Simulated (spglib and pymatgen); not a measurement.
# CaMg: a form to analyse

```
CELL_PARAMETERS angstrom
      3.96614     0.00000     0.00000
      0.00000     3.96614     0.00000
      0.00000     0.00000     3.96614
ATOMIC_POSITIONS crystal
  Ca 0.00000 0.00000 0.00000
  Mg 0.50000 0.50000 0.50000
```

### Question
Compute the reciprocal basis b1, b2, b3 (a_i·b_j = 2π δ_ij).

### Answer
rows in 1/Å:
```
1.5842  0.0000  0.0000
0.0000  1.5842  0.0000
0.0000  0.0000  1.5842
```

Zone volume 3.976 Å⁻³.

### Question
How many irreducible k-points remain of a Γ-centred 8×8×8 mesh, with time reversal?

### Answer
35 of 512.

### Question
Give a standard band path and its points in this reciprocal basis.

### Answer
Several could match; the one computed here: the path of Hinuma et al. (seekpath, lattice type cP2): Γ–X, X–M, M–Γ, Γ–R, R–X, R–M.

| point | k1 | k2 | k3 |
|---|---|---|---|
| Γ | 0.0000 | 0.0000 | 0.0000 |
| X | 0.0000 | 0.5000 | 0.0000 |
| M | 0.5000 | 0.5000 | 0.0000 |
| R | 0.5000 | 0.5000 | 0.5000 |

The structure is the DFT-relaxed one (GGA, GGA+U or r2SCAN) of Materials Project entry mp-1039148. By spglib and pymatgen, symprec 0.01 Å.
